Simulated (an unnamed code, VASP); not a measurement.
# Cross-check of SnTe2 between VASP and the unnamed code, part 2 of 2

Aim: how closely do two programs agree when they are given the same cell, functional and k mesh? The cell is taken from a series of runs on this material, whose earlier steps may have relaxed, scaled, displaced or heated it; both programs get it as it stands.

VASP 6.6.1 and the unnamed code.

So far: The starting structure; VASP: single point, PBEsol.

## 3. The unnamed code: single point, PBEsol

Level of this step: the unnamed code beside VASP: Kohn-Sham DFT, plane waves, PBEsol (unnamed code).

The unnamed code runs on its PAW soft_1 files.

The same cell, functional, mesh and smearing now go to the unnamed code, which takes its cutoff from its data sets.

input.yaml

```yaml
crystal:
  lattice:
    - [5.5662388631, -3.213669506, 0.0]
    - [3.7108259088, 6.427339012, 0.0]
    - [0.0, 0.0, 32.5758524092]
  atoms:
    - { symbol: Sn, position: [0.8333333333, 0.25, 0.2971526233] }
    - { symbol: Sn, position: [0.3333333333, 0.5, 0.3167990778] }
    - { symbol: Sn, position: [0.8333333333, 0.75, 0.3167990778] }
    - { symbol: Sn, position: [0.3333333333, 1.0, 0.2971526233] }
    - { symbol: Te, position: [0.142307613, 0.2165268285, 0.3710399952] }
    - { symbol: Te, position: [0.6910257203, 0.4665268285, 0.3738853827] }
    - { symbol: Te, position: [0.1910257203, 0.7834731715, 0.3738853827] }
    - { symbol: Te, position: [0.642307613, 0.0334731715, 0.3710399952] }
    - { symbol: Te, position: [0.1910257203, 0.2834731715, 0.2400663184] }
    - { symbol: Te, position: [0.642307613, 0.5334731715, 0.2429117059] }
    - { symbol: Te, position: [0.142307613, 0.7165268285, 0.2429117059] }
    - { symbol: Te, position: [0.6910257203, -0.0334731715, 0.2400663184] }
  periodic: [true, true, false]
kpoints:
  mp_grid: { grid: [6, 6, 1] }
hamiltonian:
  xc: pbesol
  pseudopotentials: { kind: paw, paw: { folder: soft_1 }, xc_functional: pbe }
scf:
  occupations: { method: methfessel_paxton, width: 0.2 }
output:
  forces: true
  stress: true
  eigenvalues: true
  write_density: true
  write_potential: true
  elf: true
  volumetric_format: npy
```

Run with:

```bash
> dft run input.yaml --threads 4 --pin off --max-ram 16384MiB --backend cpu --events-out ev --progress --plain --runs-dir out
```

Numbers of over 12 decimals in the logs are rounded to 6 here.

Log:

```text
Engine: dft, aarch64-unknown-linux-gnu
Pseudopotentials: kind: paw
Pseudopotential: Sn, paw, valence charge 14, recommended cutoff 420 eV (normal), soft_1/Sn.paw
Pseudopotential: Te, paw, valence charge 16, recommended cutoff 420 eV (normal), soft_1/Te.paw
Functional definition: PBEsol
  exchange = pbesol_x
  correlation = pbesol_c
Crystal: 12 atoms, lattice volume = 1553.916 Å³
Basis set: ecut = 420 eV, 30425 PW (Γ), exchange–correlation on 90×100×450 points (8 copies of the dense FFT grid, shifted against one another)
Bands: 111, of which v1, the nominal top of the filled ones, is band 92 counted from 1 (91 counted from 0)
Symmetry: 4 space group operations
Space group: Pca21 (ITA 29), of the structure as read, at distance tolerance 1.2e-4 Å
k-points: 16 of 36 (time reversal used)
Non-local potential: Sn, projectors of the file, l = 0: 2, l = 1: 2, l = 2: 2, l = 3: 1
Non-local potential: Te, projectors of the file, l = 0: 2, l = 1: 2, l = 2: 2, l = 3: 1
PAW form: soft (Blöchl's): semilocal exchange-correlation on the pseudo side does not see the compensation charge
PAW frozen core: Sn, regenerated for the run's functional, and the local potential with it (the file was generated under x = pbe(κ = 0.804, μ = 0.219515), c = pbe(β = 0.066725))
PAW frozen core: Te, regenerated for the run's functional, and the local potential with it (the file was generated under x = pbe(κ = 0.804, μ = 0.219515), c = pbe(β = 0.066725))
PAW one-centre angular grid: Sn, 590 points (default); XC on 64 Gauss nodes
PAW one-centre angular grid: Te, 590 points (default); XC on 64 Gauss nodes
Initial density: superposition of atomic densities (neutral atoms: chi_scale 0, normalization atom)
Initial wavefunctions: pseudopotential atomic-orbital guess
Functional: x = pbesol(κ = 0.804, μ = 0.123457), c = pbesol(β = 0.046)
iter 1 solved again at ethr=5.24e-4 eV; its pass at ethr=3.10e-3 eV (dr2=9.64e-1 eV) is discarded
SCF iter   1: F=—  HF=-79011.082170 eV  |F-HF|=—  |Δ(HF+E_count)|=         —  Δρ=6.21e-3  dr2=9.94e-1  ethr=5.24e-4  ⟨swp⟩=1.6  Hψ=13425  notcnv=0
preconditioner: auto → LDOS  [metal: Δε(μ)=0.024 eV  Ē_g=8.146 eV  σ=0.200 eV  W_gap=0.10  n_scr=164 (ndim 8)  ℏωp=7.5 eV  f_vac=0.736  D(μ)=7.87/eV (n_scr^D=18)  β→1.0]
SCF iter   2: F=—  HF=-79010.865448 eV  |F-HF|=—  |Δ(HF+E_count)|=   2.17e-1  S|Δr|=    0.00e0  Δρ=3.01e-3  dr2=2.73e-1  ethr=5.24e-4  ⟨swp⟩=4.7  Hψ=6267  notcnv=0  defer=58
SCF iter   3: F=—  HF=-79010.819600 eV  |F-HF|=—  |Δ(HF+E_count)|=   4.58e-2  S|Δr|=    0.00e0  Δρ=1.21e-3  dr2=3.99e-2  ethr=1.48e-4  ⟨swp⟩=2.7  Hψ=3560  notcnv=0  defer=79
SCF iter   4: F=—  HF=-79010.808713 eV  |F-HF|=—  |Δ(HF+E_count)|=   1.09e-2  S|Δr|=    0.00e0  Δρ=2.42e-4  dr2=1.47e-3  ethr=2.17e-5  ⟨swp⟩=3.9  Hψ=4385  notcnv=0  defer=79
SCF iter   5: F=—  HF=-79010.808299 eV  |F-HF|=—  |Δ(HF+E_count)|=   4.13e-4  S|Δr|=    0.00e0  Δρ=5.19e-5  dr2=9.52e-5  ethr=7.97e-7  ⟨swp⟩=3.8  Hψ=4082  notcnv=0  defer=79
SCF iter   6: F=—  HF=-79010.807972 eV  |F-HF|=—  |Δ(HF+E_count)|=   3.27e-4  S|Δr|=    0.00e0  Δρ=1.19e-5  dr2=3.49e-6  ethr=5.17e-8  ⟨swp⟩=3.9  Hψ=3983  notcnv=0  defer=115
SCF iter   7: F=—  HF=-79010.807974 eV  |F-HF|=—  |Δ(HF+E_count)|=   2.05e-6  S|Δr|=    0.00e0  Δρ=4.59e-6  dr2=5.37e-7  ethr=1.90e-9  ⟨swp⟩=3.9  Hψ=4160  notcnv=0  defer=111
SCF iter   8: F=-79010.807975 eV  HF=-79010.807974 eV  |F-HF|=1.94e-7  |Δ(HF+E_count)|=   2.35e-7  S|Δr|=    0.00e0  Δρ=1.05e-6  dr2=1.74e-8  ethr=5.43e-11  ⟨swp⟩=31.4  Hψ=20577  notcnv=0
SCF 1 converged in 8 iterations: F = -79010.807975 eV  dr2 = 1.74e-8
  greatest PAW one-centre occupation: 0.998 electrons in one spin orbital (limit 2), on the Te atom at site 10 (counted from 0), in its partial waves of l = 2
WARN: The input density's exchange-correlation potential varies sharply where the density is thin. Do not read a vacuum level from v_tot or v_xc, or from such a field of the output density. On a cell that repeats whose density bears no net charge and no dipole along the vacuum's axis use v_es (v_loc + v_h of the components); under efield.dipole_correction with no amplitude use v_es + v_field, which holds any external [...]
SCF converged after 8 iterations
Stability not checked: this state was not tested for a lower state beside it, because cold or Methfessel-Paxton smearing, or corrected tetrahedra, fill the levels in a way that the test cannot read (fill_not_monotonic; see scf.lower_state_search)
Free energy (F): -79010.807975 eV
Harris-Foulkes:  -79010.807974 eV  (|F-HF|=1.94e-7)
Internal energy: -79010.801613 eV  (E = F + TS)
E sigma→0 (E₀):  -79010.806384 eV
Entropy (-TS):   -0.006362 eV (-0.530 meV/atom)
Fermi energy:    -4.789236 eV
Step filling:    the computed levels leave a gap of 0.0155 eV = 0.1 smearing widths at the electron count; against every level under it full and every level over it empty, smearing changes F+E_penalty+E_count by -8.716 meV and its σ→0 estimate by -7.125 meV
--- Per-component energies (eV) ---
  E_band       = -5002.999570
  E_kinetic    = 2051.133439
  E_local      = -402260.251827  (includes V_loc(G=0)·N_el)
  E_nonlocal   = 1128.608533
  E_hartree    = 199828.906265
  E_xc         = -1473.182749
  E_vxc        = -1138.674645  (∫ρ·V_xc dr)
  E_paw        = -53919.159263  (= ΣΔE_a)
  E_vpaw       = -4441.605021  (= ΣTr[D̂ρ^β])
  E_aug_tail   = 0.001848  (compensation charges beyond the density's cutoff)
  E_ewald      = 175629.004292
  E_core_change = 4.137848  (= ΣΔE_core)
  E_smearing   = -0.006362  (= −TS)
  E_closure    = -0.000000  (closes the sum)
  Σ components = -79010.807975   (vs F -79010.807975, Δ=0.00e0)
--- Forces (eV/Å), atoms counted from 1 ---
  atom   1  Sn     0.03675586     0.00566637    -0.01278187
  atom   2  Sn     0.01347071    -0.03466470     0.01278187
  atom   3  Sn     0.03675586     0.00566637     0.01278187
  atom   4  Sn     0.01347071    -0.03466470    -0.01278187
  atom   5  Te    -0.04028234     0.03203305    -0.03838142
  atom   6  Te     0.04490491     0.03396821     0.11023604
  atom   7  Te    -0.00696488    -0.05587290     0.11023604
  atom   8  Te    -0.04788260     0.01886901    -0.03838142
  atom   9  Te    -0.00696488    -0.05587290    -0.11023604
  atom  10  Te    -0.04788260     0.01886901     0.03838142
  atom  11  Te    -0.04028234     0.03203305     0.03838142
  atom  12  Te     0.04490491     0.03396821    -0.11023604
  max |Σ_I F_I| component: 3.31e-6 eV/Å
--- 2D stress c σ (N/m, compression-positive) ---
        0.538443       0.389009       0.000000
        0.389009       0.987632       0.000000
        0.000000       0.000000       0.000000
  P = ½ c Tr σ = 0.7630 N/m
--- Band table (eV; the first three rows and the last of 16) ---
  k-point 0: bands = [... 88 lower, -5.4683, -5.3458, -4.7746, -4.5469, -3.9440, -3.8471, -3.5882, -3.3566, ... 15 higher]
  k-point 1: bands = [... 88 lower, -5.6025, -5.0874, -4.9442, -4.8050, -4.0964, -3.9816, -3.8689, -3.7598, ... 15 higher]
  k-point 2: bands = [... 88 lower, -5.6046, -5.5188, -5.3625, -5.0031, -4.4996, -4.1742, -4.0528, -3.8160, ... 15 higher]
  k-point 15: bands = [... 88 lower, -5.4771, -5.4771, -5.4771, -5.4771, -4.3956, -4.3956, -4.3956, -4.3956, ... 15 higher]
  ° read free of the cell's end (the report's vacuum.weakly_bound_levels)
```

Run time: 2.7 min. Hardware: 4 threads of Arm Neoverse V1, shared host; peak memory 4.3 GiB.

## 4. Differences

Known differences besides the potentials themselves: the unnamed code cuts the interaction across the vacuum, VASP repeats the sheet with a dipole correction (LDIPOL); the data sets hold 184 valence electrons in the unnamed code (on its PAW soft_1 files) and 104 in VASP; the cutoff is 420 eV in the unnamed code and 400 eV in VASP; the unnamed code makes its cores anew for this functional, VASP keeps those of its PBE data sets. Total energies have different zeros and are not compared.

Forces on 7 of the 12 atoms, those with the largest forces and the largest differences (eV/Å; atoms numbered as in POSCAR):

```csv
atom,"unnamed code x, y, z","VASP x, y, z"
Te5,"-0.040, 0.032, -0.038","-0.040, 0.032, -0.028"
Te6,"0.045, 0.034, 0.110","0.045, 0.031, 0.121"
Te7,"-0.007, -0.056, 0.110","-0.004, -0.055, 0.121"
Te9,"-0.007, -0.056, -0.110","-0.004, -0.055, -0.121"
Te10,"-0.048, 0.019, 0.038","-0.048, 0.019, 0.028"
Te11,"-0.040, 0.032, 0.038","-0.040, 0.032, 0.028"
Te12,"0.045, 0.034, -0.110","0.045, 0.031, -0.121"
```

The forces differ by 5.1 meV/Å r.m.s., which is 10.2 % of the r.m.s. force of 0.050 eV/Å (both taken over all components). Where the cell holds vacuum, a pressure given here is an average over it and none of the material.

## 5. Results

| Item | Value |
| --- | --- |
| r.m.s. force difference (single point, PBEsol) | 5.1 meV/Å |

In words: The r.m.s. force difference is 5.1 meV/Å (single point, PBEsol), within the 12 meV/Å picked in this series as the mark of a large difference. The data sets hold unlike numbers of valence electrons (184 in the unnamed code and 104 in VASP), so part of the differences may come from the potentials. Such differences can come from data sets, numerical settings and the points named under the comparisons, not from the functional's error against experiment.

[Lines on the potential files, build, host, timing and source positions are cut from VASP's logs without a mark.]

[Logs are printed without paths, hosts, clocks, repeated set-up lines and the standing remarks that a program may print on its own settings, such as how far it seeks lower states.]

[Hosts, paths, dates, database ids (printed as entryN), source tags and the programs' standing remarks are cut or masked in the printed files.]

[VASP runs that did not converge can be left out without a line of their own.]
